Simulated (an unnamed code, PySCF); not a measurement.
Spin states of HORu (SMILES [OH][Ru]), each relaxed with B3LYP-D3(BJ)/def2-TZVP.
State 1 (charge 0, multiplicity 4):
```xyz
3

Ru    -0.91821    -0.68178    -0.89184
O      0.30523    -0.09707     0.44181
H      0.57982     0.82622     0.37970
```
State 2 (charge 0, multiplicity 6):
```xyz
3

Ru    -0.97574    -0.78586    -0.91960
O      0.26633    -0.01356     0.35283
H      0.67624     0.84679     0.49646
```

```
level                        energy of the multiplicity-6 state less that of the multiplicity-4 state (kcal/mol)  cost
---------------------------  -----------------------------------------------------------------------------------  ----
SVWN5/def2-TZVPP                                                                                           15.64  ×0.5
PBE/def2-TZVPP                                                                                             13.81    ×1
PBE-D3(BJ)/def2-TZVPP                                                                                      13.81    ×1
PBE-D4/def2-TZVPP                                                                                          13.82    ×1
BLYP/def2-TZVPP                                                                                            16.79    ×1
BLYP-D3(BJ)/def2-TZVPP                                                                                     16.81    ×1
BLYP-D4/def2-TZVPP                                                                                         16.82    ×1
r2SCAN/def2-TZVPP                                                                                           5.98    ×3
r2SCAN-D3(BJ)/def2-TZVPP                                                                                    5.98    ×3
r2SCAN-D4/def2-TZVPP                                                                                        5.98    ×3
B97M-V/def2-TZVPP                                                                                           9.77    ×6
r2SCANh/def2-TZVPP                                                                                          4.97    ×2
B3LYP/def2-TZVPP                                                                                           13.68    ×1
B3LYP-D3(BJ)/def2-TZVPP                                                                                    13.69    ×1
B3LYP-D4/def2-TZVPP                                                                                        13.69    ×1
PBE0/def2-TZVPP                                                                                             9.68    ×1
PBE0-D3(BJ)/def2-TZVPP                                                                                      9.68    ×1
PBE0-D4/def2-TZVPP                                                                                          9.68    ×1
BHLYP/def2-TZVPP                                                                                            8.76    ×1
BHLYP-D3(BJ)/def2-TZVPP                                                                                     8.77    ×1
BHLYP-D4/def2-TZVPP                                                                                         8.77    ×1
CAM-B3LYP/def2-TZVPP                                                                                       12.23    ×1
CAM-B3LYP-D3(BJ)/def2-TZVPP                                                                                12.23    ×1
CAM-B3LYP-D4/def2-TZVPP                                                                                    12.24    ×1
wB97X-V/def2-TZVPP                                                                                         14.98    ×5
wB97M-V/def2-TZVPP                                                                                         12.99    ×6
B2PLYP/def2-TZVPP                                                                                          11.23    ×2
B2PLYP-D3(BJ)/def2-TZVPP                                                                                   11.24    ×2
B2PLYP-D4/def2-TZVPP                                                                                       11.24    ×2
```

The rows run from 4.97 (r2SCANh/def2-TZVPP) to 16.82 kcal/mol (BLYP-D4/def2-TZVPP). The dispersion term adds 0.00 in PBE-D3(BJ), 0.01 in PBE-D4, 0.01 in BLYP-D3(BJ). The 13 functionals in def2-TZVPP without D3 or D4 span 11.82, from r2SCANh to BLYP.

Singlets are restricted, other states unrestricted; no spin–orbit coupling, no relativity up to Kr; see below for the cores. The largest T1 diagnostic is 0.060.

Correlated levels freeze the inner cores; with def2 sets outer-core shells near the valence are correlated too.

Codes used: the unnamed code with Gaussian orbitals; PySCF for the dispersion terms. Values without a source in brackets are computed. In def2 rows elements past Kr take small-core potentials, without spin–orbit coupling.

Costs are rough ratios of core time to PBE/def2-TZVPP (about 29 s over the structures, on one shared machine); a dash marks a level with no comparable run of its own.
